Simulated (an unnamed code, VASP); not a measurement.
# Cross-check of PbF2 (Fluorocronite) between VASP and the unnamed code

One calculation is typed for both programs; each brings its own data sets and cutoff. How far apart do they land?

Main program and level: unnamed code; plane waves, with VASP 6.6.1 beside it; single point at PBEsol.

The database entry behind the starting cell differs from later determinations by our own check (0.1 to 0.3 % short, probably kX units), so it need not match the best structure at ambient conditions.

### Step 1. Starting point

It takes space group Fm-3m (No. 225, cubic). The conventional cell has a = 5.927 Å, b = 5.927 Å, c = 5.927 Å, α = 90.00°, β = 90.00°, γ = 90.00°. Nearest to Pb lie 8 F at 2.57 Å. Nearest to F lie 4 Pb at 2.57 Å. Farther neighbours and most contacts between anions are not listed.

Coordinates:

```cif
data_structure
_symmetry_space_group_name_H-M 'Fm-3m'
_symmetry_Int_Tables_number 225
_cell_length_a 5.9273
_cell_length_b 5.9273
_cell_length_c 5.9273
_cell_angle_alpha 90.000
_cell_angle_beta 90.000
_cell_angle_gamma 90.000
_cell_volume 208.25
loop_
_atom_site_label
_atom_site_type_symbol
_atom_site_symmetry_multiplicity
_atom_site_Wyckoff_symbol
_atom_site_fract_x
_atom_site_fract_y
_atom_site_fract_z
_atom_site_occupancy
Pb1 Pb 4 a 0.00000 0.00000 0.00000 1
F1 F 8 c 0.25000 0.25000 0.75000 1
```

### Step 2. The unnamed code: single point, PBEsol

The unnamed code runs on its default PAW (the set named soft_2) files.

With cell and atoms fixed, the geometry can't cause a difference; cores, projectors, grids and the points listed under the comparison can.

input.yaml

```yaml
crystal:
  lattice:
    - [0.0, 2.96366, 2.96366]
    - [2.96366, 0.0, 2.96366]
    - [2.96366, 2.96366, 0.0]
  atoms:
    - { symbol: Pb, position: [0.0, 0.0, 0.0] }
    - { symbol: F, position: [0.75, 0.75, 0.75] }
    - { symbol: F, position: [0.25, 0.25, 0.25] }
hamiltonian:
  xc: pbesol
  pseudopotentials: { kind: paw }
kpoints:
  mp_grid: { grid: [6, 6, 6] }
scf:
  occupations: { method: gaussian, width: 0.05 }
  n_extra_bands: 4
output:
  forces: true
  stress: true
  eigenvalues: true
```

Launch:

```
$ dft run input.yaml --threads 2 --pin off --max-ram 4608MiB --backend cpu --events-out ev --progress --plain --runs-dir out
```

Numbers of over 12 decimals in the logs are rounded to 6 here.

The log of the run:

```text
scf.n_extra_bands = 4 over 14 filled bands (N_el = 28.0): the run solves 18 bands
Engine: dft, aarch64-unknown-linux-gnu
Pseudopotentials: kind: paw
Pseudopotential: Pb, paw, valence charge 14, recommended cutoff 420 eV (normal), Pb.paw
Pseudopotential: F, paw, valence charge 7, recommended cutoff 420 eV (normal), F.paw
Functional definition: PBEsol
  exchange = pbesol_x
  correlation = pbesol_c
Crystal: 3 atoms, lattice volume = 52.061 Å³
Basis set: ecut = 420 eV, 965 PW (Γ), exchange–correlation on 60×60×60 points (8 copies of the dense FFT grid, shifted against one another)
Bands: 18, of which v1, the nominal top of the filled ones, is band 14 counted from 1 (13 counted from 0)
Symmetry: 48 space group operations
Space group: Fm-3m (ITA 225), of the structure as read, at distance tolerance 3.7e-5 Å
k-points: 16 of 216
Non-local potential: Pb, projectors of the file, l = 0: 2, l = 1: 2, l = 2: 2, l = 3: 2
Non-local potential: F, projectors of the file, l = 0: 2, l = 1: 2, l = 2: 1
PAW form: soft (Blöchl's): semilocal exchange-correlation on the pseudo side does not see the compensation charge
PAW frozen core: Pb, regenerated for the run's functional, and the local potential with it (the file was generated under x = pbe(κ = 0.804, μ = 0.219515), c = pbe(β = 0.066725))
PAW frozen core: F, regenerated for the run's functional, and the local potential with it (the file was generated under x = pbe(κ = 0.804, μ = 0.219515), c = pbe(β = 0.066725))
PAW one-centre angular grid: Pb, 590 points (default); XC on 64 Gauss nodes
PAW one-centre angular grid: F, 110 points (default); XC on 64 Gauss nodes
Initial density: superposition of atomic densities (neutral atoms: chi_scale 0, normalization atom), corrected by the library's trained network
Initial wavefunctions: pseudopotential atomic-orbital guess
Functional: x = pbesol(κ = 0.804, μ = 0.123457), c = pbesol(β = 0.046)
SCF iter   1: F=—  HF=-13357.255271 eV  |F-HF|=—  |Δ(HF+E_count)|=         —  Δρ=1.46e-2  dr2=7.61e-2  ethr=1.77e-3  ⟨swp⟩=6.0  Hψ=1454  notcnv=0
preconditioner: auto → none  [insulator: Δε(μ)=4.166 eV  Ē_g=16.942 eV  σ=0.050 eV  W_gap=1.00  n_scr=14 (ndim 8)  ℏωp=27.2 eV  f_vac=0.132  D(μ)=0.00/eV (n_scr^D=0)  ε∞_Penn≈3.6]
SCF iter   2: F=—  HF=-13357.243634 eV  |F-HF|=—  |Δ(HF+E_count)|=   1.16e-2  Δρ=9.88e-3  dr2=3.22e-2  ethr=2.72e-4  ⟨swp⟩=2.3  Hψ=713  notcnv=0
SCF iter   3: F=—  HF=-13357.234585 eV  |F-HF|=—  |Δ(HF+E_count)|=   9.05e-3  Δρ=5.51e-4  dr2=1.09e-4  ethr=1.15e-4  ⟨swp⟩=2.0  Hψ=501  notcnv=0
SCF iter   4: F=—  HF=-13357.234609 eV  |F-HF|=—  |Δ(HF+E_count)|=   2.41e-5  Δρ=1.58e-4  dr2=6.00e-6  ethr=3.89e-7  ⟨swp⟩=2.0  Hψ=514  notcnv=0
SCF iter   5: F=—  HF=-13357.234608 eV  |F-HF|=—  |Δ(HF+E_count)|=   8.27e-7  Δρ=6.41e-5  dr2=2.43e-6  ethr=2.14e-8  ⟨swp⟩=2.0  Hψ=480  notcnv=0
SCF iter   6: F=—  HF=-13357.234607 eV  |F-HF|=—  |Δ(HF+E_count)|=   1.06e-6  Δρ=1.59e-5  dr2=1.36e-7  ethr=8.69e-9  ⟨swp⟩=2.0  Hψ=456  notcnv=0
SCF iter   7: F=-13357.234607 eV  HF=-13357.234607 eV  |F-HF|=1.23e-9  |Δ(HF+E_count)|=   5.40e-8  Δρ=1.73e-6  dr2=1.64e-9  ethr=3.57e-10  ⟨swp⟩=5.1  Hψ=1240  notcnv=0
SCF 1 converged in 7 iterations: F = -13357.234607 eV  dr2 = 1.64e-9
  greatest PAW one-centre occupation: 0.984 electrons in one spin orbital (limit 2), on the Pb atom at site 0 (counted from 0), in its partial waves of l = 2
SCF converged after 7 iterations
Free energy (F): -13357.234607 eV
Harris-Foulkes:  -13357.234607 eV  (|F-HF|=1.23e-9)
Internal energy: -13357.234607 eV  (E = F + TS)
E sigma→0 (E₀):  -13357.234607 eV
Fermi energy:    7.021102 eV
--- Per-component energies (eV) ---
  E_band       = -126.192740
  E_kinetic    = 696.873601
  E_local      = -2252.082481  (includes V_loc(G=0)·N_el)
  E_nonlocal   = 499.780297
  E_hartree    = 862.008233
  E_xc         = -377.051600
  E_vxc        = -336.147363  (∫ρ·V_xc dr)
  E_paw        = -10638.013012  (= ΣΔE_a)
  E_vpaw       = -458.637613  (= ΣTr[D̂ρ^β])
  E_aug_tail   = 0.004046  (compensation charges beyond the density's cutoff)
  E_ewald      = -2148.900692
  E_core_change = 0.147002  (= ΣΔE_core)
  E_smearing   = -0.000000  (= −TS)
  E_closure    = 0.000000  (closes the sum)
  Σ components = -13357.234607   (vs F -13357.234607, Δ=0.00e0)
--- Forces (eV/Å), atoms counted from 1 ---
  atom   1  Pb    -0.00000000    -0.00000000    -0.00000000
  atom   2  F      0.00000000    -0.00000000    -0.00000000
  atom   3  F      0.00000000     0.00000000    -0.00000000
  max |Σ_I F_I| component: 1.39e-17 eV/Å
--- Stress (GPa, compression-positive) ---
       -1.080386      -0.000000       0.000000
       -0.000000      -1.080386      -0.000000
        0.000000       0.000000      -1.080386
  P = ⅓ Tr σ = -1.0804 GPa (-10.804 kbar)
--- Band table (eV; the first three rows and the last of 16) ---
  k-point 0: bands = [... 10 lower, 2.3914, 2.8918, 2.8918, 2.8918, 11.5535, 11.5535, 11.5535, 15.3922]
  k-point 1: bands = [... 10 lower, 2.3353, 2.8494, 2.8494, 3.5401, 10.7508, 11.7750, 11.7750, 16.7993]
  k-point 2: bands = [... 10 lower, 2.2281, 2.7650, 2.7650, 4.4554, 10.0031, 12.2283, 12.2283, 17.9506]
  k-point 15: bands = [... 10 lower, 2.7008, 3.2674, 3.3766, 4.8396, 10.0317, 11.7029, 12.3536, 14.5922]
```

It took 1.5 s on 2 threads of Arm Neoverse N1, shared host; peak memory 0.27 GiB.

In the SCF lines HF is the Harris–Foulkes energy and dr2 the Hartree energy of the density residual, in eV; the loop may stop once dr2 is under the threshold and the program's other checks hold. Hψ counts applications of the Hamiltonian.

The run ends at a pressure of -1.08 GPa.

### Step 3. VASP: single point, PBEsol

The same cell, functional, mesh and smearing now go to VASP, with its own data sets and cutoff.

Lines of VASP's logs that name or quote its potential files are left out.

INCAR

```
SYSTEM = PbF2
PREC = Accurate
ENCUT = 520
EDIFF = 1E-05
NELM = 100
ISMEAR = 0
SIGMA = 0.05
LREAL = .FALSE.
ALGO = Normal
GGA = PS
NBANDS = 20
LORBIT = 11
LWAVE = .FALSE.
LCHARG = .FALSE.
KPAR = 4
```

POSCAR

```
PbF2
1.0
    0.0000000000      2.9636600000      2.9636600000
    2.9636600000      0.0000000000      2.9636600000
    2.9636600000      2.9636600000      0.0000000000
Pb F
1 2
Direct
    0.0000000000      0.0000000000      0.0000000000
    0.7500000000      0.7500000000      0.7500000000
    0.2500000000      0.2500000000      0.2500000000
```

KPOINTS

```
Automatic mesh
0
Gamma
6 6 6
0 0 0
```

The projector-augmented-wave data sets are Pb_d and F (PBE family, release 64).

Launch:

```
$ mpirun -np 4 vasp_std
```

The log of the run:

```text
[banner, memory and clock lines left out]
running    4 mpi-ranks, on    1 nodes
 distrk:  each k-point on    1 cores,    4 groups
 distr:  one band on    1 cores,    1 groups

 POSCAR found type information on POSCAR PbF
 POSCAR found :  2 types and       3 ions
|                                                                             |
|               ----> ADVICE to this user running VASP <----                  |
|                                                                             |
|     You enforced a specific xc type in the INCAR file but a different       |
|     [... a line on the potential file left out ...]
|     I HOPE YOU KNOW WHAT YOU ARE DOING!                                     |
|                                                                             |

 LDA part: xc-table for (Slater+PW92), standard interpolation
 POSCAR, INCAR and KPOINTS ok, starting setup
 FFT: planning ... GRIDC
 FFT: planning ... GRID_SOFT
 FFT: planning ... GRID
 WAVECAR not read
 entering main loop
       N       E                     dE             d eps       ncg     rms          rms(c)
DAV:   1     0.305387081312E+03    0.30539E+03   -0.15110E+04   644   0.160E+03
DAV:   2     0.112742895407E+02   -0.29411E+03   -0.27948E+03   700   0.434E+02
DAV:   3    -0.157770355561E+02   -0.27051E+02   -0.26762E+02   756   0.144E+02
DAV:   4    -0.165422322524E+02   -0.76520E+00   -0.76464E+00   716   0.256E+01
DAV:   5    -0.165696291859E+02   -0.27397E-01   -0.27395E-01   796   0.500E+00    0.716E+00
DAV:   6    -0.149626235452E+02    0.16070E+01   -0.77556E+00   876   0.225E+01    0.265E+00
DAV:   7    -0.149448707927E+02    0.17753E-01   -0.38565E-01   660   0.396E+00    0.150E+00
DAV:   8    -0.149355129426E+02    0.93579E-02   -0.92364E-02   672   0.337E+00    0.482E-01
DAV:   9    -0.149331761472E+02    0.23368E-02   -0.17708E-02   796   0.964E-01    0.987E-02
DAV:  10    -0.149344945398E+02   -0.13184E-02   -0.19868E-03   640   0.440E-01    0.340E-02
DAV:  11    -0.149344817292E+02    0.12811E-04   -0.13469E-04   732   0.127E-01    0.155E-02
DAV:  12    -0.149345018624E+02   -0.20133E-04   -0.82253E-05   684   0.883E-02    0.133E-02
DAV:  13    -0.149344996386E+02    0.22238E-05   -0.28570E-05   564   0.542E-02
   1 F= -.14934500E+02 E0= -.14934500E+02  d E =-.139900E-15
```

Hardware: 4 MPI ranks of AMD EPYC 7R43 (Zen 3), shared host.

From OUTCAR (step 3):

```text
ion  position               nearest neighbor table
   1  0.000  0.000  0.000-   2 2.57   2 2.57   2 2.57   3 2.57   3 2.57   3 2.57   3 2.57   2 2.57

  LATTYP: Found a face centered cubic cell.
 ALAT       =     5.9273200000

 Subroutine GETGRP returns: Found 48 space group operations
 (whereof 48 operations were pure point group operations)

The static configuration has the point symmetry O_h .

 Found     16 irreducible k-points:

   k-points           NKPTS =     16   k-points in BZ     NKDIM =     16   number of bands    NBANDS=     20

   dimension x,y,z NGX =    32 NGY =   32 NGZ =   32
   dimension x,y,z NGXF=    64 NGYF=   64 NGZF=   64

   ENCUT  =  520.0 eV  38.22 Ry    6.18 a.u.   7.79  7.79  7.79*2*pi/ulx,y,z

   NELECT =      28.0000    total number of electrons

 k-points in reciprocal lattice and weights: Automatic mesh
   0.00000000  0.00000000  0.00000000       0.005
   0.16666667  0.00000000  0.00000000       0.037
   0.33333333  0.00000000  0.00000000       0.037
   0.50000000  0.00000000  0.00000000       0.019
   0.16666667  0.16666667  0.00000000       0.028
   0.33333333  0.16666667  0.00000000       0.111
   0.50000000  0.16666667  0.00000000       0.111
  -0.33333333  0.16666667  0.00000000       0.111
  -0.16666667  0.16666667  0.00000000       0.056
[...]
-0.33333333  0.33333333  0.16666667       0.111
  -0.33333333  0.50000000  0.16666667       0.056

 average (electrostatic) potential at core
       1 -92.8770       2 -75.2495       3 -75.2495

 E-fermi :   1.9939

 k-point     1 :       0.0000    0.0000    0.0000
  band No.  band energies     occupation
    ...
     10      -0.7420      2.00000
     11      -0.7420      2.00000
     12      -0.2400      2.00000
     13      -0.2400      2.00000
     14      -0.2400      2.00000
     15       8.4106      0.00000
     16       8.4106      0.00000
     17       8.4106      0.00000
     18      12.2487      0.00000
     19      16.7132      0.00000
    ...

 k-point     2 :       0.1667    0.0000    0.0000
  band No.  band energies     occupation
    ...
     10      -0.7974      2.00000
     11      -0.7974      2.00000
     12      -0.2825      2.00000
     13      -0.2825      2.00000
     14       0.4057      2.00000
     15       7.6080      0.00000
     16       8.6325      0.00000
     17       8.6325      0.00000
     18      13.6576      0.00000
     19      16.0984      0.00000
    ...

 k-point     3 :       0.3333    0.0000    0.0000
  band No.  band energies     occupation
    ...
     10      -0.9048      2.00000
     11      -0.9048      2.00000
     12      -0.3670      2.00000
     13      -0.3670      2.00000
     14       1.3189      2.00000
     15       6.8617      0.00000
     16       9.0866      0.00000
     17       9.0866      0.00000
     18      14.8119      0.00000
     19      15.5085      0.00000
    ...

  Total       -0.4086251     -0.4086251     -0.4086251      0.0000000      0.0000000     -0.0000000
  in kB      -12.5753623    -12.5753623    -12.5753623      0.0000000      0.0000000     -0.0000000
  external PRESSURE =     -12.5753623 kB  Pullay stress =       0.0000000 kB

  energy-cutoff  :      520.00
  volume of cell :       52.06
      direct lattice vectors                 reciprocal lattice vectors
     0.000000000  2.963660000  2.963660000    -0.168710311  0.168710311  0.168710311
     2.963660000  0.000000000  2.963660000     0.168710311 -0.168710311  0.168710311
     2.963660000  2.963660000  0.000000000     0.168710311  0.168710311 -0.168710311

 POSITION                                       TOTAL-FORCE (eV/Angst)
 -----------------------------------------------------------------------------------
      0.00000      0.00000      0.00000         0.000000      0.000000      0.000000
      4.44549      4.44549      4.44549         0.000000      0.000000     -0.000000
      1.48183      1.48183      1.48183        -0.000000     -0.000000      0.000000
 -----------------------------------------------------------------------------------
    total drift:                                0.000000     -0.000000      0.000000

  FREE ENERGIE OF THE ION-ELECTRON SYSTEM (eV)
  ---------------------------------------------------
  free  energy   TOTEN  =       -14.9344996386 eV

  energy  without entropy=      -14.9344996386  energy(sigma->0) =      -14.93449964

 total charge
# of ion       s       p       d       tot
------------------------------------------
    1        1.540   0.292   9.864  11.696
    2        1.740   4.309   0.000   6.048
    3        1.740   4.309   0.000   6.048
--------------------------------------------------
tot          5.019   8.909   9.864  23.792

[... 3 further parts left out ...]
```

The run ends at a pressure of -1.26 GPa.

### Step 4. Differences

Known differences besides the PAW data sets themselves: the cutoff is 420 eV in the unnamed code and 520 eV in VASP; the unnamed code makes its cores anew for this functional, VASP keeps those of its PBE data sets; VASP leaves aspherical gradient terms in its spheres out (LASPH is not set), the unnamed code keeps them. Total energies have different zeros and are not compared.

Both answers:

```csv
quantity,unnamed code,VASP,difference
pressure (GPa),-1.08,-1.26,+0.18
gap on the k mesh (eV),4.331,4.325,+0.006
```

The unnamed code's pressure holds a Pulay correction of 0.51 GPa; VASP's holds none.

### Step 5. Summary of results

```
difference in gap on the k mesh (single point, PBEsol) : 0.0058 eV
```

The difference in gap on the k mesh is 0.0058 eV (single point, PBEsol), within the 0.08 eV picked in this series as the mark of a large difference. How closely two codes agree says nothing of how well the functional describes the real material.

[Lines on the potential files, build, host, timing and source positions are cut from VASP's logs without a mark.]

[Logs are printed without paths, hosts, clocks, repeated set-up lines and the standing remarks that a program may print on its own settings, such as how far it seeks lower states.]

[Hosts, paths, dates, database ids (printed as entryN), source tags and the programs' standing remarks are cut or masked in the printed files.]
